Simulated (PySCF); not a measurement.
Gas-phase reaction: AlH₃ + C₅H₈ (cyclic) = AlH(CH₃)₂ + C₃H₄ (propyne)

Computed with PySCF and rigid-rotor harmonic-oscillator thermochemistry at 1 bar. † marks an energy on the PBE0/def2-TZVP geometry and frequencies; other levels use their own. MP2 and CCSD(T) freeze the core. 6-31G* has spherical d functions here. All species are closed-shell singlets. B3LYP is the form with VWN-RPA correlation. AlH₃, AlH(CH₃)₂: computed as isolated molecules; such fragments, hydroxides, amides, oligomers or adducts are transient or little studied in the gas. MP2 isn't extrapolated to the basis-set limit. CCSD(T) isn't extrapolated to the basis-set limit.

```json
[
 {"level": "B3LYP/6-31G*", "ΔH°(298 K), kJ": "44"},
 {"level": "CCSD(T)/def2-SVP†", "ΔH°(298 K), kJ": "57"},
 {"level": "HF/6-31G*", "ΔH°(298 K), kJ": "[?]"},
 {"level": "HF/def2-TZVP†", "ΔH°(298 K), kJ": "28"},
 {"level": "MP2/def2-SVP†", "ΔH°(298 K), kJ": "49"},
 {"level": "PBE/def2-TZVP†", "ΔH°(298 K), kJ": "[?]"},
 {"level": "PBE0/def2-SVP†", "ΔH°(298 K), kJ": "62"},
 {"level": "r2SCAN/def2-TZVP†", "ΔH°(298 K), kJ": "[?]"},
 {"level": "LDA/def2-TZVP†", "ΔH°(298 K), kJ": "63"},
 {"level": "ωB97X-V/def2-TZVP†", "ΔH°(298 K), kJ": "[?]"}
]
```

Task: Complete the blanks.

Result: 
- HF/6-31G*, ΔH°(298 K), kJ: 50
- PBE/def2-TZVP†, ΔH°(298 K), kJ: 26
- r2SCAN/def2-TZVP†, ΔH°(298 K), kJ: 23
- ωB97X-V/def2-TZVP†, ΔH°(298 K), kJ: 44
